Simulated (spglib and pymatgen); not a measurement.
Ti6Sn5: one structure

```yaml
crystal:
  lattice:
    - [-2.85140, 4.54446, 8.30243]
    - [2.85140, -4.54446, 8.30243]
    - [2.85140, 4.54446, -8.30243]
  atoms:
    - { symbol: Ti, position: [0.15720, 0.15720, 0.00000] }
    - { symbol: Ti, position: [0.84280, 0.84280, 0.00000] }
    - { symbol: Ti, position: [0.68530, 0.41340, 0.27190] }
    - { symbol: Ti, position: [0.31470, 0.58660, 0.72810] }
    - { symbol: Ti, position: [0.14150, 0.41340, 0.72810] }
    - { symbol: Ti, position: [0.85850, 0.58660, 0.27190] }
    - { symbol: Ti, position: [0.50000, 0.26560, 0.76560] }
    - { symbol: Ti, position: [0.50000, 0.73440, 0.23440] }
    - { symbol: Ti, position: [0.00000, 0.50000, 0.00000] }
    - { symbol: Ti, position: [0.50000, 0.00000, 0.00000] }
    - { symbol: Ti, position: [0.00000, 0.00000, 0.50000] }
    - { symbol: Ti, position: [0.50000, 0.50000, 0.50000] }
    - { symbol: Sn, position: [0.41190, 0.10480, 0.30710] }
    - { symbol: Sn, position: [0.58810, 0.89520, 0.69290] }
    - { symbol: Sn, position: [0.79770, 0.10480, 0.69290] }
    - { symbol: Sn, position: [0.20230, 0.89520, 0.30710] }
    - { symbol: Sn, position: [0.79260, 0.29260, 0.50000] }
    - { symbol: Sn, position: [0.20740, 0.70740, 0.50000] }
    - { symbol: Sn, position: [0.33050, 0.33050, 0.00000] }
    - { symbol: Sn, position: [0.66950, 0.66950, 0.00000] }
    - { symbol: Sn, position: [0.00000, 0.24580, 0.24580] }
    - { symbol: Sn, position: [0.00000, 0.75420, 0.75420] }
```

Problem. Give it as an XYZ file.

Solution. 
```xyz
22
Lattice="-2.8514 4.5445 8.3024 2.8514 -4.5445 8.3024 2.8514 4.5445 -8.3024" Properties=species:S:1:pos:R:3 pbc="T T T"
Ti     0.0000     0.0000     2.6103
Ti     0.0000     0.0000    13.9946
Ti     0.0000     2.4713     6.8644
Ti     2.8514     2.0732     1.4380
Ti     2.8514     2.0732    -1.4380
Ti     0.0000     2.4713     9.7404
Ti     1.5147     4.5445     0.0000
Ti     1.3367     0.0000     8.3024
Ti     1.4257    -2.2722     4.1512
Ti    -1.4257     2.2722     4.1512
Ti     1.4257     2.2722    -4.1512
Ti     1.4257     2.2722     4.1512
Sn     0.0000     2.7912     1.7402
Sn     2.8514     1.7533     6.5622
Sn     0.0000     6.2977     1.7402
Sn     2.8514    -1.7533     6.5622
Sn     0.0000     4.5445     4.8586
Sn     2.8514     0.0000     3.4438
Sn     0.0000     0.0000     5.4879
Sn     0.0000     0.0000    11.1170
Sn     1.4017     0.0000     0.0000
Sn     4.3011     0.0000     0.0000
```

The structure is the DFT-relaxed one (GGA, GGA+U or r2SCAN) of Materials Project entry mp-568232. Analysis: spglib and pymatgen, 0.01 Å.
